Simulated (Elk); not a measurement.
A self-consistent single point of Mg₃Sb₂ (P-3m1, 5 atoms in the cell) with Elk.

Method of the run: PBEsol, all-electron FP-LAPW, Elk's shipped species files, APW+lo basis with extra local orbitals (Elk).

```xyz
5
Lattice="2.2800 -3.9491 0.0000 2.2800 3.9491 0.0000 0.0000 0.0000 7.2300" Properties=species:S:1:pos:R:3 pbc="T T T"
Mg     0.0000     0.0000     0.0000
Mg     2.2800     1.3164     4.5838
Mg     2.2800    -1.3164     2.6462
Sb     2.2800     1.3164     1.6484
Sb     2.2800    -1.3164     5.5816
```

Reference input (self-consistent single point, DFT, PBE, all-electron FP-LAPW, Elk's shipped species files, APW+lo basis with extra local orbitals): xctype = 20; rgkmax = 7.5; stype = 3; swidth = 0.000734986 Ha; ngridk = 5 5 3; gmaxvr = 14 1/bohr; nxlo = 2; lorbcnd = true; lmaxi = 3. This run's input differs from it in these lines:

```diff
@@ -4,3 +4,3 @@
 xctype
-  20
+  22
```

Output (repeated stretches shortened):

```
│ Self-consistent loop started │
│ Loop number : 1 │
 total energy                :     -13575.0791925
│ Loop number : 2 │
 total energy                :     -13574.8775028
RMS change in Kohn-Sham potential (target) :   0.5563876496     (  0.1000000000E-05)
Absolute change in total energy (target)   :   0.2016896701     (  0.1000000000E-03)
│ Loop number : 3 │
 total energy                :     -13570.0182588
RMS change in Kohn-Sham potential (target) :   0.3480713930     (  0.1000000000E-05)
Absolute change in total energy (target)   :    4.909666473     (  0.1000000000E-03)
│ Loop number : 4 │
   [... lines left out ...]
Absolute change in total energy (target)   :   0.3691092588E-03 (  0.1000000000E-03)
│ Loop number : 14 │
 total energy                :     -13561.6054723
RMS change in Kohn-Sham potential (target) :   0.3480441096E-06 (  0.1000000000E-05)
Absolute change in total energy (target)   :   0.1621972006E-03 (  0.1000000000E-03)
│ Loop number : 15 │
 total energy                :     -13561.6054522
RMS change in Kohn-Sham potential (target) :   0.5773451385E-07 (  0.1000000000E-05)
Absolute change in total energy (target)   :   0.6065687739E-04 (  0.1000000000E-03)
Convergence targets achieved

│ Loop number : 16 │

Energies :
 Fermi                       :     0.168929798229
 total energy                :     -13561.6054517

Density of states at Fermi energy :    25.91162973
 (states/Hartree/unit cell)

Estimated indirect band gap :   0.1447669551E-01
 from k-point      1 to k-point      1
Estimated direct band gap   :   0.1447669551E-01
 at k-point      1

Charges :
 core                        :    78.00000000
 valence                     :    60.00000000
 interstitial                :    8.324323554
 muffin-tins (core leakage)
  species :    1 (Mg)
   atom    1                 :    10.36804484     (  0.6661338148E-15)
   atom    2                 :    10.47662163     ( -0.4440892099E-15)
   atom    3                 :    10.47662163     ( -0.4440892099E-15)
  species :    2 (Sb)
   atom    1                 :    49.17719418     (  0.8064007802E-03)
   atom    2                 :    49.17719418     (  0.8064007802E-03)
 total in muffin-tins        :    129.6756764
 total calculated charge     :    137.9776253
 total charge                :    138.0000000
 error                       :   0.2237471940E-01

│ Self-consistent loop stopped │
```

The run converged in 16 iterations. The count includes the last loop, which Elk runs after its targets are met. 

The starting cell has typed, rounded lattice constants, without a prior relaxation at this level. Spin-orbit coupling is off. Values depend on the basis (sphere radii, cutoffs, local orbitals), which need not be converged. The run gives no clean gap (levels at the Fermi energy touch, overlap or are partly filled at this smearing), which alone does not show that the compound is a metal. The log's line on a gap gives a spacing of levels on this mesh, which the program prints for metals too.

Cost on one core of a shared machine: roughly 60 s.
